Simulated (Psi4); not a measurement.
C$_{4}$H$_{8}$O$_{2}$, charge +1, doublet, geometry from GFN2-xTB (a state made from the parent by changing its charge; the spin is typed, not shown lowest). Base run: BLYP/STO-3G run with Psi4 1.11.

Here is a job for Psi4.
```
memory 2 GB

molecule {
1 2
  C     2.00294028   -0.41021361    0.16021527
  C     1.32017364    0.86190136   -0.23020413
  O    -0.05087630    0.69086457   -0.60976927
  C    -0.78972889   -0.14808163    0.06661509
  C    -2.24935043   -0.06307786   -0.26890317
  O    -0.37360402   -0.93543874    0.89428911
  H     1.30280795   -0.91414979    0.90202511
  H     2.09229054   -1.13156382   -0.65348369
  H     2.95175194   -0.24230305    0.66487282
  H     1.36509661    1.61938280    0.56399631
  H     1.78547838    1.30016501   -1.12863804
  H    -2.76622045    0.44666214    0.54677593
  H    -2.66678935   -1.06607459   -0.34734458
  H    -2.37278055    0.50130511   -1.19070072
}

set basis sto-3g
set reference uks

energy('blyp')
print_variables()
```

Variants of this job, named by their change:

```tsv
change	ΔE vs base (mEh)	point group used	SCF cycles
base	0.000	c1	10
molecule keys = symmetry c1, no_reorient, no_com	0.000	c1	10
molecule keys = no_reorient	0.000	c1	10
jitter_ang = 0.002	0.583	c1	10
molecule keys = symmetry c1	0.000	c1	10
```

Open shells are given as the SCF converged; they aren't shown to be the lowest states, and a large step between rows can be another state.
